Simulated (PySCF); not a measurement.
Gas-phase reaction: GeS + 4 F ⇌ GeF3 + SF

Energies from PySCF, thermal terms from the rigid-rotor harmonic-oscillator model, ideal gas at 1 bar. † marks an energy on the PBE0/def2-TZVP geometry and frequencies; other levels use their own. 6-31G* has spherical d functions here. Open shells (unrestricted): F (multiplicity 2), GeF3 (multiplicity 2), SF (multiplicity 2); the rest are closed-shell singlets. Spin-orbit splitting is ignored; it lowers the true energy and changes the entropy of F, SF. B3LYP is the form with VWN-RPA correlation. Ge: all electrons, no relativistic terms. GeF3: computed as isolated molecules; such fragments, hydroxides, amides, oligomers or adducts are transient or little studied in the gas.

| level | ΔH°(298 K), kJ |
|---|---|
| B3LYP/6-31G* | ? |
| BLYP/def2-TZVP† | -1197 |
| HF/def2-TZVP† | -747 |
| M06-2X/def2-TZVP† | -1217 |
| PBE/def2-SVP | -1233 |
| r2SCAN/def2-TZVP† | ? |
| LDA/def2-TZVP† | ? |

Problem. Some entries are withheld; supply them.

Solution. 
- B3LYP/6-31G*, ΔH°(298 K), kJ: -1135
- r2SCAN/def2-TZVP†, ΔH°(298 K), kJ: -1193
- LDA/def2-TZVP†, ΔH°(298 K), kJ: -1494
